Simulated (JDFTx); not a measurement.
SrTl(100) slab cut from bulk SrTl (space group Pm-3m, indices of the conventional cell, lattice of the Materials Project entry mp-2434, not re-optimised): 3 atoms in 3 planes, a 1x1 cell of 16.51 Å² (|a| = 4.063, |b| = 4.063 Å), 4.1 Å between the outermost planes, Tl outermost, slab composition SrTl2, cell height 20.1 Å, 6×6×1 k mesh, Fermi smearing 0.01 Ha, no spin polarisation. Whether this polymorph is the ambient one wasn't checked.

All numbers are PBE, GBRV ultrasoft potentials, plane waves to 20/100 Ha results from JDFTx (a modified build), not measurements. Vacuum. The outer atoms relax from bulk positions, keeping the cell's symmetry; the lattice is not PBE's own optimum in this code, and that strain can shift the moves by a few hundredths of an ångström. Input:

```
lattice \
  7.6776737854 0.0000000000 0.0000000000 \
  0.0000000000 7.6776737854 0.0000000000 \
  0.0000000000 0.0000000000 37.9834951050
coords-type Lattice
ion Sr 0.0000000000 0.0000000000 0.0000000000 0
ion Tl 0.5000000000 0.5000000000 -0.1010659200 1
ion Tl 0.5000000000 0.5000000000 0.1010659200 1
ion-species pseudo/sr_pbe_v1.upf
ion-species pseudo/tl_pbe_v1.2.upf
elec-cutoff 20 100
elec-ex-corr gga-PBE
coulomb-interaction Slab 001
coulomb-truncation-embed 0 0 0
kpoint-folding 6 6 1
elec-smearing Fermi 0.01
lcao-params 10
elec-n-bands 27
electronic-scf nIterations 100 energyDiffThreshold 1e-07
ionic-minimize nIterations 10 energyDiffThreshold 1e-5 knormThreshold 4e-4
dump-name vac.$VAR
dump End State Ecomponents EigStats BandEigs Forces ElecDensity IonicPositions Fillings Kpoints Dtot
```

Task: How far do the free atoms of the upper face move along the normal, and how much energy is released?

Result: Tl (atom 3) 0.07 Å (positive: outward). The free energy falls by 0.004 eV per cell, 2 mJ/m².
